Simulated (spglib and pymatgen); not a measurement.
```
La(Ni2Sn)2
1.0
   -3.88512     3.88512     3.96322
    3.88512    -3.88512     3.96322
    3.88512     3.88512    -3.96322
La Ni Sn
2 8 4
Direct
  0.25000   0.25000   0.00000
  0.75000   0.75000   0.00000
  0.30206   0.80206   0.77620
  0.69794   0.19794   0.22380
  0.80206   0.02586   0.50000
  0.19794   0.97414   0.50000
  0.02586   0.52586   0.22380
  0.97414   0.47414   0.77620
  0.52586   0.30206   0.50000
  0.47414   0.69794   0.50000
  0.34079   0.84079   0.18158
  0.65921   0.15921   0.81842
  0.84079   0.65921   0.50000
  0.15921   0.34079   0.50000
```

### Question
Compute the reciprocal basis b1, b2, b3 (a_i·b_j = 2π δ_ij).

### Answer
rows in 1/Å:
```
0.0000  0.8086  0.7927
0.8086  0.0000  0.7927
0.8086  0.8086  0.0000
```

Zone volume 1.037 Å⁻³.

### Question
How many irreducible k-points remain of a Γ-centred 4×4×4 mesh, with time reversal?

### Answer
13 of 64.

### Question
Give a standard band path and its points in this reciprocal basis.

### Answer
This is not unique; one that fits is the path of Hinuma et al. (seekpath, lattice type tI2): Γ–X, X–P, P–N, N–Γ, Γ–M, M–S, S_0–Γ, X–R, G–M.

```tsv
point	k1	k2	k3
Γ	0.0000	0.0000	0.0000
X	0.0000	0.0000	0.5000
P	0.2500	0.2500	0.2500
N	0.0000	0.5000	0.0000
M	0.5000	0.5000	-0.5000
S	0.4902	0.5098	-0.4902
S_0	-0.4902	0.4902	0.4902
R	-0.4805	0.4805	0.5000
G	0.5000	0.5000	-0.4805
```

The structure is the DFT-relaxed one (GGA, GGA+U or r2SCAN) of Materials Project entry mp-1104302. By spglib and pymatgen, symprec 0.01 Å.
